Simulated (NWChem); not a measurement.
```
                  SMILES    formula       geometry optimised at
-  ---------------------  ---------  --------------------------
A          F[Si](F)(CN)O  CH5F2NOSi               PBE0/def2-SVP
B  [OH][Ge@H]1[O]C=[CH]1   C2H4GeO2  B3LYP/6-31G* (spherical d)
C        FC[Si@@](F)(N)O  CH5F2NOSi               PBE0/def2-SVP
D    [O]1C(=C)[O][GeH2]1   C2H4GeO2  B3LYP/6-31G* (spherical d)
```

Question: Rank by dipole moment, lowest first, as NWChem gives it at LDA (Slater exchange, VWN5)/def2-SVP. Flexible species stand in one conformer each, which need not be the lowest.

Answer: C (0.42 D), A (1.48 D), B (1.73 D), D (3.33 D)
